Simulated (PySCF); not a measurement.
Gas-phase reaction: BH + C₃H₈ → B(CH₃)₃

Energies from PySCF, thermal terms from the rigid-rotor harmonic-oscillator model, ideal gas at 1 bar. † marks an energy on the PBE0/def2-TZVP geometry and frequencies; other levels use their own. 6-31G* has spherical d functions here. All species are closed-shell singlets. B3LYP is the form with VWN-RPA correlation. Methyl groups turn as free rotors in B(CH₃)₃. The harmonic model lacks anharmonicity and excited electronic states, which grow with temperature; levels with a mode under 35 cm⁻¹ are left out. Internal rotation in C₃H₈ is treated as a harmonic vibration of one conformer, which makes the entropy rough.

```tsv
level	ΔE electronic, kJ	ΔH°(298 K), kJ	ΔS°(298 K), J/K	ΔG°(2000 K), kJ
B3LYP/6-31G*	-465	-460	-123	-208
B3LYP/def2-TZVP†	-469	-464	-123	-214
BLYP/def2-TZVP†	-461	-456	-123	-206
HF/def2-TZVP†	-416	-412	-123	-161
M06-2X/def2-TZVP†	-472	-468	-123	-217
PBE/def2-SVP	-500	-495	-122	-247
PBE0/def2-SVP†	-501	-496	-123	-246
PBE0/def2-TZVP	-492	-488	-123	-237
LDA/def2-TZVP†	-545	-540	-123	-290
ωB97M-V/def2-TZVP†	-473	-468	-123	-218
```
ΔH° is lowest at LDA/def2-TZVP† and highest at HF/def2-TZVP†. No reference value is set beside these.
